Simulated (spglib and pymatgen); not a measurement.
# Y₃Ir: a form to analyse

The cell below is in an arbitrary setting: basis, origin, orientation and order of atoms are not standard.

```cif
data_Ir4Y12
_chemical_formula_sum 'Ir4 Y12'
_space_group_name_H-M_alt 'P 1'
_space_group_IT_number 1
_cell_length_a 13.44024
_cell_length_b 11.30983
_cell_length_c 9.71783
_cell_angle_alpha 67.698
_cell_angle_beta 136.306
_cell_angle_gamma 72.979
loop_
_space_group_symop_operation_xyz
  'x, y, z'
loop_
_atom_site_label
_atom_site_type_symbol
_atom_site_fract_x
_atom_site_fract_y
_atom_site_fract_z
_atom_site_occupancy
Ir1 Ir 0.49051 0.96556 0.87223 1
Ir2 Ir 0.83793 0.11814 0.98997 1
Ir3 Ir 0.76083 0.19524 0.41287 1
Ir4 Ir 0.56761 0.88846 0.44933 1
Y1 Y 0.09695 0.04452 0.03792 1
Y2 Y 0.87797 0.39270 0.97076 1
Y3 Y 0.23149 0.03918 0.82428 1
Y4 Y 0.74522 0.71085 0.97385 1
Y5 Y 0.60229 0.03918 0.19508 1
Y6 Y 0.00672 0.44935 0.73535 1
Y7 Y 0.32172 0.63435 0.12685 1
Y8 Y 0.72615 0.04452 0.66712 1
Y9 Y 0.07967 0.69100 0.52064 1
Y10 Y 0.45047 0.69100 0.89144 1
Y11 Y 0.58322 0.37285 0.88835 1
Y12 Y 0.24877 0.39270 0.34156 1
```

### Question
What is the symmetry of this crystal? Give space group, standard cell and sites.

### Answer
Orthorhombic, point group mmm, Pearson symbol oP16; the primitive cell holds 16 atoms. Sites, in one of the equivalent choices of origin:

Space group Pnma (No. 62); a = 7.2614 Å, b = 9.2846 Å, c = 6.4582 Å, α = 90.00°, β = 90.00°, γ = 90.00°

```csv
atom,site,symmetry,x,y,z
Y,4c,.m.,0.0382,0.2500,0.6308
Y,8d,1,0.1741,0.0646,0.1768
Ir,4c,.m.,0.3852,0.2500,0.4615
```

Coordinates from mp-1207785 of the Materials Project (computed, not measured). (spglib and pymatgen; tolerance 0.01 Å.)
